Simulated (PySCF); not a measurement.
SiH2I2, SMILES I[SiH2]I.

Geometry optimised at PBE0-D3(BJ)/def2-SVP. The isomer is the one that the SMILES or the coordinates give; other isomers of the formula were not compared. The def2 effective core potentials stand for the cores of I; spin–orbit coupling is left out.

All values below come from PySCF with PBE0-D3(BJ)/def2-SVP.

Frequencies are harmonic and unscaled.

Computed vibrational spectrum:
```tsv
mode	ν (cm⁻¹)	IR (km/mol)	moving atoms (share of kinetic energy)
1	85	0.2	I 88 %, Si 11 %
2	332	12.7	Si 73 %, I 22 %
3	404	85.9	Si 80 %, I 15 %
4	497	7.3	H 84 %, Si 15 %
5	660	0.0	H 100 %
6	798	351.8	H 93 %
7	914	126.0	H 96 %
8	2257	60.2	H 98 %
9	2275	55.6	H 95 %
```
